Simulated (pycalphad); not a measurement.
Computed with pycalphad from the COST 507 light-alloy database (1999), at 1 atm. No gas phase is included, though pure Zn would boil below 1177 °C. These are 1990s assessments: newer ones move some temperatures and phases. Kinetics are ignored, which matters at the lower temperatures.

Molar enthalpy of Cu-3.957Zn (wt.%) in equilibrium (SER reference):

```
T (°C)  H (kJ/mol)  phases
------  ----------  ------
1177         44.21  liquid
1117         42.32  liquid
1097         41.70  liquid
1077         41.07  liquid
1057         27.47     fcc
1037         26.87     fcc
997          25.69     fcc
937          23.92     fcc
877          22.16     fcc
817          20.41     fcc
757          18.68     fcc
697          16.96     fcc
637          15.25     fcc
577          13.56     fcc
517          11.89     fcc
457          10.23     fcc
397           8.59     fcc
337           6.97     fcc
277           5.37     fcc
217           3.79     fcc
157           2.23     fcc
97            0.70     fcc
```

Cooling from 1077 °C to 1057 °C, across the freezing range, releases 13.6 kJ/mol, or 214 J/g. The slope is 31 J/(mol K) in the liquid and 30 J/(mol K) just below the solidus, where it includes any heat of precipitation. Liquidus 1071 °C, solidus 1066 °C. Changes were sought between steps of 20 K, so a narrower field can be missed.
